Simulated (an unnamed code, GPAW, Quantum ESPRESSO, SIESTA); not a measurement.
Code comparison for TiMo (P1, 2 atoms in the cell)

Self-consistent single point, at a second geometry (lattice scaled by 0.98). First geometry:

```xyz
2
Lattice="1.5936 -2.3604 0.0000 1.5936 2.3604 0.0000 0.0000 0.0000 4.2507" Properties=species:S:1:pos:R:3 pbc="T T T"
Ti     1.5917    -0.0039     2.1112
Mo     0.0019     0.0039     0.0142
```

Shared settings, as the unnamed code writes them: kpoints.mp_grid.grid = 10 10 6; scf.occupations.method = gaussian; scf.occupations.width = 0.136 eV. Potentials and cutoffs stand in the table.

| code | model | ΔF from the first geometry (meV/atom) | pressure (GPa) | largest force (eV/Å) | cutoff |
|---|---|---|---|---|---|
| SIESTA | GGA PBEsol, numerical atomic orbitals DZP, PseudoDojo PBEsol standard norm-conserving potentials (rewritten from UPF to PSML) | -22.1 | 2.07 | 0.228 | grid 300 Ry |
| Quantum ESPRESSO | PBEsol, GBRV 1.5 ultrasoft (PBESOL) pseudopotentials | -8.3 | 4.23 | 0.193 | 50 Ry |
| unnamed code | PBEsol, PAW files made with PBE | -7.5 | 4.50 | 0.192 | default |
| GPAW | PBEsol, GPAW PAW datasets PBEsol (made by gpaw-setup) | -5.1 | 4.85 | 0.198 | 850 eV |

On the unnamed code's run: spin polarisation is off.

The spread over the programs that give each value: ΔF from the first geometry within 17.0 meV/atom; pressure within 2.78 GPa; largest force within 0.036 eV/Å.

SIESTA uses small atom-centred bases, whose incompleteness enters pressures, forces and empty levels differently from a plane-wave cutoff. The unnamed code's pressure is given at a fixed set of plane waves, as the other plane-wave codes print theirs; with its correction for the finite basis it is 4.54 GPa. In the pressure, SIESTA (by 2.43) lies more than 1 GPa from the median of the plane-wave programs.

The starting cell comes from a database of computed structures (which also holds hypothetical and non-ambient phases and stackings), without a prior relaxation at this level. Its atoms were displaced at random from the sites of space group no. 65. For this run, on top of that: lattice scaled by 0.98.

Keys are those of the unnamed code.
